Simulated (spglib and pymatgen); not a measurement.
Space group R-3m, hexagonal axes (No. 166); a = b = 5.010 Å, c = 11.810 Å, α = β = 90.00°, γ = 120.00°

| atom | site | symmetry | x | y | z |
|---|---|---|---|---|---|
| Zr | 6c | 3m | 0.0000 | 0.0000 | 0.1268 |
| Fe | 3b | -3m | 0.0000 | 0.0000 | 0.5000 |
| Co | 9e | .2/m | 0.0000 | 0.5000 | 0.0000 |

Task: Expand the sites to the full conventional cell.

Result: 18 atoms, in fractional coordinates:

```
atom       x       y       z
----  ------  ------  ------
Zr    0.0000  0.0000  0.1268
Zr    0.0000  0.0000  0.8732
Zr    0.3333  0.6667  0.5399
Zr    0.3333  0.6667  0.7935
Zr    0.6667  0.3333  0.2065
Zr    0.6667  0.3333  0.4601
Fe    0.0000  0.0000  0.5000
Fe    0.3333  0.6667  0.1667
Fe    0.6667  0.3333  0.8333
Co    0.0000  0.5000  0.0000
Co    0.1667  0.3333  0.3333
Co    0.1667  0.8333  0.3333
Co    0.3333  0.1667  0.6667
Co    0.5000  0.0000  0.0000
Co    0.5000  0.5000  0.0000
Co    0.6667  0.8333  0.3333
Co    0.8333  0.1667  0.6667
Co    0.8333  0.6667  0.6667
```

Structure: Materials Project mp-1215554, relaxed with DFT. Analysis: spglib and pymatgen, 0.01 Å.
